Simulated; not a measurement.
Planning a run of the program on SrTiO3 (Tausonite). The input:

```yaml
crystal:
  lattice:
    - [3.90528, 0.0, 0.0]
    - [0.0, 3.90528, 0.0]
    - [0.0, 0.0, 3.90528]
  atoms:
    - { symbol: Sr, position: [0.5, 0.5, 0.5] }
    - { symbol: Ti, position: [0.0, 0.0, 0.0] }
    - { symbol: O, position: [0.5, 0.0, 0.0] }
    - { symbol: O, position: [0.0, 0.5, 0.0] }
    - { symbol: O, position: [0.0, 0.0, 0.5] }
kpoints:
  mp_grid: { grid: [6, 6, 6] }
hamiltonian:
  xc: pbe
scf:
  occupations: { method: fixed }
gw:
  n_empty_bands: 96
  ecut_chi: 150
  qp_bands: [v1, c1]
  qp_kpoints: []
  bse:
    transition_bands: [v9, c5]
    qp_source: scissors
    spin: singlet
    broadening: 0.15
    e_max: 10
    de: 0.1
    n_excitons: 12
    scissors: 1.541
```

```sh
dft run input.yaml --threads 3 --pin off --max-ram 92160MiB --backend cuda --events-out ev --progress --plain --runs-dir out --devices 1 --max-vram 13GiB  # rebuilt from the run's record
```

Estimate wall time and host memory on 1 × NVIDIA H100 80GB HBM3 (shared by 6 runs) with 3 threads of AMD EPYC 7R13 (Zen 3), shared host.

It took 17 s; on shared hardware allow 8.7 s to 35 s. Peak host memory was 1.7 GiB. The sizes that set the cost: 1189 plane waves a state, 20 irreducible k points, 116 bands summed, 251 plane waves in the screening, 9783 rows in the electron-hole matrix and 6 SCF cycles.

The kernel grows as the square of the matrix size, and full diagonalisation as its cube.

[Paths, hosts, dates, memory and timing lines, banners, echoed tables and standing remarks are left out of the program output.]

[Logs are printed without paths, hosts, clocks, repeated set-up lines and the standing remarks that a program may print on its own settings, such as how far it seeks lower states.]

[Runs of the session that timed out or met a known fault of the program may be left out.]

[Cells called generated may have been cut or substituted from an entry of the Crystallography Open Database or the Materials Project.]

[Hosts, paths, dates, database ids (printed as entryN), source tags and the programs' standing remarks are cut or masked in the printed files.]
